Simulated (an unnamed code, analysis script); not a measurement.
# FeGe: which texture of moments is lowest, part 2 of 2

Do the moments of FeGe prefer to cant? Several patterns are started on spinors.

unnamed code; PBE, PAW set soft_1.

So far, largest spin moment in the atom's sphere (μB): step 2 (two spin channels first) 1.17; step 4 (start: ferro) 1.18.

The database entry behind the starting cell differs from later determinations by our own check (about 0.2 % short), so it need not match the best structure at ambient conditions.

### 5. Start: tetrahedral

Level of this step: unnamed-code DFT on spinors from a typed pattern of moment directions; PBE, PAW set soft_1; PAW set soft_1 (unnamed code).

A symmetric pattern; a run keeps it where it is stationary.

File input.yaml:

```yaml
crystal:
  lattice:
    - [4.689, 0.0, 0.0]
    - [0.0, 4.689, 0.0]
    - [0.0, 0.0, 4.689]
  atoms:
    - { symbol: Fe, position: [0.135, 0.135, 0.135], spin: 1.18, spin_axis: [0.57735, 0.57735, 0.57735] }
    - { symbol: Fe, position: [0.365, 0.865, 0.635], spin: 1.18, spin_axis: [0.57735, -0.57735, -0.57735] }
    - { symbol: Fe, position: [0.635, 0.365, 0.865], spin: 1.18, spin_axis: [-0.57735, 0.57735, -0.57735] }
    - { symbol: Fe, position: [0.865, 0.635, 0.365], spin: 1.18, spin_axis: [-0.57735, -0.57735, 0.57735] }
    - { symbol: Ge, position: [0.842, 0.842, 0.842] }
    - { symbol: Ge, position: [0.658, 0.158, 0.342] }
    - { symbol: Ge, position: [0.342, 0.658, 0.158] }
    - { symbol: Ge, position: [0.158, 0.342, 0.658] }
kpoints:
  mp_grid: { grid: [8, 8, 8] }
hamiltonian:
  xc: pbe
  pseudopotentials: { kind: paw, paw: { folder: soft_1 } }
scf:
  occupations: { method: fermi_dirac, width: 0.05 }
  max_iter: 120
  convergence: { dr2_threshold: 1.0e-08 }
  lower_state_search: "off"
basis:
  ecutwfc: 420.0
magnetization:
  noncollinear: true
output:
  write_density: true
  write_potential: true
  elf: true
  volumetric_format: npy
```

On the command line:

```bash
dft run input.yaml --threads 2 --pin off --max-ram 5632MiB --backend cpu --events-out ev --progress --plain --runs-dir out
```

Numbers of over 12 decimals in the logs are rounded to 6 here.

The program printed:

```text
[...]
Crystal: 8 atoms, lattice volume = 103.096 Å³
Basis set: ecut = 420 eV, 2007 PW (Γ)
Bands: 144, of which v1, the nominal top of the filled ones, is band 120 counted from 1 (119 counted from 0)
Symmetry: 12 space group operations
[...]
k-points: 56 of 512
[...]
Starting moments: Σ|m| = 4.72 μB on 4 of 8 sites
[...]
k-point 0: bands = [... 116 lower, 16.4921, 16.4921, 16.6720, 16.6720, 16.8565, 16.8565, 17.1039, 17.1039, ... 20 higher]
  k-point 1: bands = [... 116 lower, 16.4587, 16.5360, 16.6167, 16.6736, 16.8319, 16.8525, 17.0589, 17.1135, ... 20 higher]
  k-point 2: bands = [... 116 lower, 16.4725, 16.4889, 16.6036, 16.6250, 16.7190, 16.8538, 17.0095, 17.0149, ... 20 higher]
  k-point 55: bands = [... 116 lower, 16.2921, 16.2921, 16.2921, 16.3227, 16.4653, 16.8909, 16.8909, 16.8909, ... 20 higher]
[key lines of the parts left out:]
SCF converged after 26 iterations
Magnetization: |M| = 0.0000 μB,  M = (+0.0000, +0.0000, -0.0000) μB
Free energy (F): -35102.419347 eV
Fermi energy:    16.658850 eV
```

Elapsed: 5.2 min, on 2 threads of Arm Neoverse V2, shared host; peak memory 1.6 GiB.

It ends non-coplanar compensated; the largest site carries 0.953 μB.

Spin moment in the atom's sphere by atom:

```csv
atom,x (μB),y (μB),z (μB),size
Fe1,0.550,0.550,0.550,0.953
Fe2,0.550,-0.550,-0.550,0.953
Fe3,-0.550,0.550,-0.550,0.953
Fe4,-0.550,-0.550,0.550,0.953
Ge5,0.002,0.002,0.002,0.004
Ge6,0.002,-0.002,-0.002,0.004
Ge7,-0.002,0.002,-0.002,0.004
Ge8,-0.002,-0.002,0.002,0.004
```

Between step 4 and this run (other starting moments and pattern tetrahedral) the value for the largest spin moment in the atom's sphere moves from 1.18 μB to 0.953 μB (-20 %).

### 6. Start: 90 degrees in a plane

input.yaml, the sections that differ from step 5:

```yaml
crystal:
  lattice:
    - [4.689, 0.0, 0.0]
    - [0.0, 4.689, 0.0]
    - [0.0, 0.0, 4.689]
  atoms:
    - { symbol: Fe, position: [0.135, 0.135, 0.135], spin: 1.18, spin_axis: [1.0, 0.0, 0.0] }
    - { symbol: Fe, position: [0.365, 0.865, 0.635], spin: 1.18, spin_axis: [0.0, 1.0, 0.0] }
    - { symbol: Fe, position: [0.635, 0.365, 0.865], spin: 1.18, spin_axis: [-1.0, 0.0, 0.0] }
    - { symbol: Fe, position: [0.865, 0.635, 0.365], spin: 1.18, spin_axis: [0.0, -1.0, 0.0] }
    - { symbol: Ge, position: [0.842, 0.842, 0.842] }
    - { symbol: Ge, position: [0.658, 0.158, 0.342] }
    - { symbol: Ge, position: [0.342, 0.658, 0.158] }
    - { symbol: Ge, position: [0.158, 0.342, 0.658] }
# kpoints, hamiltonian, scf, basis, magnetization: as in step 5
# output: removed
```

The program printed:

```text
Engine: dft, aarch64-unknown-linux-gnu
Pseudopotentials: kind: paw
Pseudopotential: Fe, paw, valence charge 16, recommended cutoff 420 eV (normal), soft_1/Fe.paw
Pseudopotential: Ge, paw, valence charge 14, recommended cutoff 420 eV (normal), soft_1/Ge.paw
Functional definition: PBE
  parameter kappa = 0.804
  parameter beta = 0.066725
  exchange = pbe_x(kappa = kappa, mu = beta*pi^2/3)
  correlation = pbe_c(beta = beta)
Crystal: 8 atoms, lattice volume = 103.096 Å³
Basis set: ecut = 420 eV, 2007 PW (Γ)
[...]
SCF iter  76: F=—  HF=-35102.419196 eV  |F-HF|=—  |Δ(HF+E_count)|=   2.59e-5  Δρ=2.29e-4  dr2=1.99e-5  dr2_m=1.49e-5  ethr=1.71e-11  |M|=5.45e-16 ∫|m|=4.36e0 μB  |m|>n=0.0e0 m-floor=0.0e0 τ_xc=3.1e-2 mc-row=0.0e0  β_m=0.36  ⟨swp⟩=5.5  Hψ=69889  notcnv=0  defer=1302  recentre
SCF iter  77: F=—  HF=-35102.423581 eV  |F-HF|=—  |Δ(HF+E_count)|=   4.38e-3  Δρ=7.19e-3  dr2=1.92e-4  dr2_m=1.43e-2  ethr=1.71e-11  |M|=1.47e-16 ∫|m|=4.27e0 μB  |m|>n=0.0e0 m-floor=0.0e0 τ_xc=4.1e-2 mc-row=0.0e0  β_m=0.14  ⟨swp⟩=5.0  Hψ=68321  notcnv=0  defer=1310
```

Wall time 43 min (2 threads); peak memory 2.7 GiB.

The run was cut off at the time left to it in the session, and no result is taken from it.

### 7. Start: random 1

Random directions favour no pattern, so the moments can find one that was not thought of.

input.yaml, the sections that differ from step 6:

```yaml
crystal:
  lattice:
    - [4.689, 0.0, 0.0]
    - [0.0, 4.689, 0.0]
    - [0.0, 0.0, 4.689]
  atoms:
    - { symbol: Fe, position: [0.135, 0.135, 0.135], spin: 1.18, spin_axis: [0.48458, 0.033643, -0.8741] }
    - { symbol: Fe, position: [0.365, 0.865, 0.635], spin: 1.18, spin_axis: [-0.210034, 0.319041, -0.924175] }
    - { symbol: Fe, position: [0.635, 0.365, 0.865], spin: 1.18, spin_axis: [0.587188, -0.781393, -0.21127] }
    - { symbol: Fe, position: [0.865, 0.635, 0.365], spin: 1.18, spin_axis: [-0.026278, 0.918234, 0.395166] }
    - { symbol: Ge, position: [0.842, 0.842, 0.842] }
    - { symbol: Ge, position: [0.658, 0.158, 0.342] }
    - { symbol: Ge, position: [0.342, 0.658, 0.158] }
    - { symbol: Ge, position: [0.158, 0.342, 0.658] }
# kpoints, hamiltonian, scf, basis, magnetization: as in step 6
```

On the command line:

```bash
dft run input.yaml --threads 4 --pin off --max-ram 11264MiB --backend cpu --events-out ev --progress --plain --runs-dir out
```

The program printed:

```text
[...]
Crystal: 8 atoms, lattice volume = 103.096 Å³
Basis set: ecut = 420 eV, 2007 PW (Γ)
Bands: 144, of which v1, the nominal top of the filled ones, is band 120 counted from 1 (119 counted from 0)
Symmetry: 1 space group operations
k-points: 512
[...]
Starting moments: Σ|m| = 4.72 μB on 4 of 8 sites
[...]
site 5: m = (-0.0254, -0.0160, +0.0463) μB, |m| = 0.0552 μB  (R = 0.98 Å)
  site 6: m = (-0.0254, -0.0160, +0.0463) μB, |m| = 0.0552 μB  (R = 0.98 Å)
  site 7: m = (-0.0254, -0.0160, +0.0463) μB, |m| = 0.0552 μB  (R = 0.98 Å)
Free energy (F): -35102.624553 eV
[...]
Internal energy: -35102.566038 eV  (E = F + TS)
E sigma→0 (E₀):  -35102.595296 eV
Entropy (-TS):   -0.058515 eV (-7.314 meV/atom)
Fermi energy:    16.703399 eV
[...]
[key lines of the parts left out:]
SCF converged after 44 iterations
Magnetization: |M| = 4.2832 μB,  M = (+1.9706, +1.2406, -3.5949) μB
```

Run time: 28 min. Hardware: 4 threads; peak memory 9.5 GiB; 1.8 h of CPU time.

It ends ferromagnetic; the largest site carries 1.18 μB.

Spin moment in the atom's sphere by atom:

```
atom  x (μB)  y (μB)  z (μB)  size
 Fe1    0.54    0.34   -0.99  1.18
 Fe2    0.54    0.34   -0.99  1.18
 Fe3    0.54    0.34   -0.99  1.18
 Fe4    0.54    0.34   -0.99  1.18
 Ge5   -0.03   -0.02    0.05  0.06
 Ge6   -0.03   -0.02    0.05  0.06
 Ge7   -0.03   -0.02    0.05  0.06
 Ge8   -0.03   -0.02    0.05  0.06
```

### 8. Start: random 2

input.yaml, the sections that differ from step 7:

```yaml
crystal:
  lattice:
    - [4.689, 0.0, 0.0]
    - [0.0, 4.689, 0.0]
    - [0.0, 0.0, 4.689]
  atoms:
    - { symbol: Fe, position: [0.135, 0.135, 0.135], spin: 1.18, spin_axis: [-0.493435, 0.029217, 0.869292] }
    - { symbol: Fe, position: [0.365, 0.865, 0.635], spin: 1.18, spin_axis: [-0.266048, 0.004528, 0.963949] }
    - { symbol: Fe, position: [0.635, 0.365, 0.865], spin: 1.18, spin_axis: [0.48455, 0.053862, 0.873104] }
    - { symbol: Fe, position: [0.865, 0.635, 0.365], spin: 1.18, spin_axis: [0.856585, -0.284726, 0.43034] }
    - { symbol: Ge, position: [0.842, 0.842, 0.842] }
    - { symbol: Ge, position: [0.658, 0.158, 0.342] }
    - { symbol: Ge, position: [0.342, 0.658, 0.158] }
    - { symbol: Ge, position: [0.158, 0.342, 0.658] }
# kpoints, hamiltonian, scf, basis, magnetization: as in step 7
```

The program printed:

```text
Engine: dft, aarch64-unknown-linux-gnu
Pseudopotentials: kind: paw
Pseudopotential: Fe, paw, valence charge 16, recommended cutoff 420 eV (normal), soft_1/Fe.paw
Pseudopotential: Ge, paw, valence charge 14, recommended cutoff 420 eV (normal), soft_1/Ge.paw
Functional definition: PBE
  parameter kappa = 0.804
  parameter beta = 0.066725
  exchange = pbe_x(kappa = kappa, mu = beta*pi^2/3)
  correlation = pbe_c(beta = beta)
Crystal: 8 atoms, lattice volume = 103.096 Å³
Basis set: ecut = 420 eV, 2007 PW (Γ)
[...]
SCF iter  23: F=—  HF=-35102.620206 eV  |F-HF|=—  |Δ(HF+E_count)|=   6.68e-3  Δρ=3.12e-3  dr2=1.23e-2  dr2_m=2.43e-3  ethr=8.67e-9  |M|=4.25e0 ∫|m|=5.41e0 μB  |m|>n=0.0e0 m-floor=0.0e0 τ_xc=1.8e-2 mc-row=0.0e0  β_m=0.85  ⟨swp⟩=4.1  Hψ=214282  notcnv=0  defer=5354
SCF iter  24: F=—  HF=-35102.625545 eV  |F-HF|=—  |Δ(HF+E_count)|=   5.34e-3  Δρ=7.24e-3  dr2=6.64e-2  dr2_m=2.67e-3  ethr=8.67e-9  |M|=4.33e0 ∫|m|=5.48e0 μB  |m|>n=0.0e0 m-floor=0.0e0 τ_xc=1.3e-2 mc-row=0.0e0  β_m=0.69  ⟨swp⟩=4.1  Hψ=221882  notcnv=0  defer=5386  recentre
```

The job ended after 16 min (4 threads; peak memory 9.5 GiB).

The run was cut off at the time left to it in the session, and no result is taken from it.

### 9. Side runs that gave no result

| changed | outcome |
| --- | --- |
| none (memory cap of the command) | refused or stopped by the program |

### 10. Ranking

The last two columns average e·e over the pairs of the two nearest shells of magnetic atoms: 1 is parallel, −1 opposed.

The states reached:

```csv
start,final state,energy (meV/magnetic atom),net moment (μB/cell),mean moment (μB),least moment (μB),typed angles to the first (deg),final angles to the first (deg),triple product of the first three,"mean cosine, nearest magnetic neighbours",second shell
ferro,ferromagnetic,0,4.283,1.184,1.184,0 0 0,0 0 0,0,1,1
tetrahedral,non-coplanar compensated,51.3,0,0.9527,0.9527,109 109 109,109 109 109,0.7698,-0.33,-0.33
random 1,ferromagnetic,0,4.283,1.184,1.184,44 64 109,0 0 0,0,1,1
```

### 11. Results

```
lowest state found                                    : ferromagnetic
mean cosine between nearest magnetic neighbours there : 1.0
net moment of the lowest state                        : 4.28 μB a cell
mean moment in the lowest state                       : 1.18 μB
```

In words: The lowest state found is ferromagnetic, reached from the start «ferro», 51.3 meV a magnetic atom under the next one (non-coplanar compensated). 2 of the 3 converged starts end within 0.1 meV of the lowest. 1 start left the typed angles, so their energies belong to the state reached. No result came from «90 degrees in a plane», «random 2» and «collinear ++--» (not run). Without spin–orbit coupling only the angles between moments count. Only the listed patterns were tried. The 5 spinor runs took 1.6 h of wall time, added up. Energies are free energies at a smearing of 0.05 eV, and with partly filled levels differences shift, at times strongly, as the smearing goes to zero. In doubt: the program's search for lower states was switched off, so a lower magnetic state than those reached may exist.

[Logs and program files are shortened in this print: banners, set-up blocks, solver, clock and traceback lines can be left out without a mark of their own.]

[Logs are printed without paths, hosts, clocks, repeated set-up lines and the standing remarks that a program may print on its own settings, such as how far it seeks lower states.]

[Hosts, paths, dates, database ids (printed as entryN), source tags and the programs' standing remarks are cut or masked in the printed files.]
